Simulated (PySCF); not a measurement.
Gas-phase reaction: 2 SiHCl2 + i-Si4H10 = 2 c-Si3H6 + 4 Cl

Energies from PySCF, thermal terms from the rigid-rotor harmonic-oscillator model, ideal gas at 1 bar. † marks an energy on the PBE0/def2-TZVP geometry and frequencies. Open shells (unrestricted): SiHCl2 (multiplicity 2), Cl (multiplicity 2); the rest are closed-shell singlets. Spin-orbit splitting is ignored; it lowers the true energy and changes the entropy of Cl. SiHCl2, c-Si3H6: computed as isolated molecules; such fragments, hydroxides, amides, oligomers or adducts are transient or little studied in the gas.

ωB97M-V/def2-TZVP† gives ΔH°(298 K) = 1182 kJ.

### Question
What do r2SCAN/def2-TZVP†, HF/def2-TZVP†, BLYP/def2-TZVP† give?

### Answer
r2SCAN/def2-TZVP†: 1188 kJ; HF/def2-TZVP†: 976 kJ; BLYP/def2-TZVP†: 1122 kJ. For scale, ΔH°(298 K) is 1182 kJ at this level, 1163 kJ at ωB97X-V/def2-TZVP†, and runs from 913 to 1306 kJ over the 17 levels computed.
